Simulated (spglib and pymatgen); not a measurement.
LaNi$_{3}$B: one structure

```yaml
crystal:
  lattice:
    - [-2.45464, 3.54147, 4.11172]
    - [2.45464, -3.54147, 4.11172]
    - [2.45464, 3.54147, -4.11172]
  atoms:
    - { symbol: La, position: [0.82386, 0.57386, 0.25000] }
    - { symbol: La, position: [0.17614, 0.42614, 0.75000] }
    - { symbol: Ni, position: [0.32376, 0.50000, 0.32376] }
    - { symbol: Ni, position: [0.67624, 0.50000, 0.67624] }
    - { symbol: Ni, position: [0.67624, 0.00000, 0.17624] }
    - { symbol: Ni, position: [0.32376, 0.00000, 0.82376] }
    - { symbol: Ni, position: [0.00000, 0.00000, 0.00000] }
    - { symbol: Ni, position: [0.50000, 0.00000, 0.50000] }
    - { symbol: B, position: [0.38148, 0.13148, 0.25000] }
    - { symbol: B, position: [0.61852, 0.86852, 0.75000] }
```

Q: Give the reciprocal lattice vectors (with 2π) and the volume of the Brillouin zone.

A: rows in 1/Å:
```
0.0000  0.8871  0.7641
1.2799  0.0000  0.7641
1.2799  0.8871  0.0000
```

Zone volume 1.735 Å⁻³.

Q: Reduce the Γ-centred 12×12×12 Monkhorst–Pack mesh by symmetry and time reversal: how many points are left?

A: 280 of 1728.

Q: Which high-symmetry points and path would a band plot use?

A: This is not unique; one that fits is the path of Hinuma et al. (seekpath, lattice type oI1): Γ–X, X–F_2, Σ_0–Γ, Γ–Y_0, U_0–X, Γ–R, R–W, W–S, S–Γ, Γ–T, T–W.

```
point       k1       k2       k3
-----  -------  -------  -------
Γ       0.0000   0.0000   0.0000
X       0.5000   0.5000  -0.5000
F_2     0.3391   0.6609  -0.3391
Σ_0    -0.3391   0.3391   0.3391
Y_0     0.4355  -0.4355   0.4355
U_0     0.5645   0.4355  -0.4355
R       0.0000   0.5000   0.0000
W       0.2500   0.2500   0.2500
S       0.5000   0.0000   0.0000
T       0.0000   0.0000   0.5000
```

Structure: Materials Project mp-1205795, relaxed with DFT. Analysis: spglib and pymatgen, 0.01 Å.
